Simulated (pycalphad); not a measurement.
All values are pycalphad results on the COST 507 light-alloy database (1999) (1 atm), not direct measurements. The database dates from 1999; later assessments differ in places, in temperatures and in the compounds included. Amounts are mole fractions of atoms.

Question: Give the equilibrium state of V-7.6Zr (at.%) at 1440 K.

Answer: bcc, fraction 0.858, with 3.3 Zr at.%; V2ZR, fraction 0.142, with 33.3 Zr at.%.

Question: Give the equilibrium state of V-7.6Zr (at.%) at 1560 K.

Answer: bcc, fraction 0.933, with 4.6 Zr at.%; liquid, fraction 0.067, with 49.1 Zr at.%.

Database names, with the compositions (at.%) that they take in these runs: V2ZR: V 67 Zr 33.
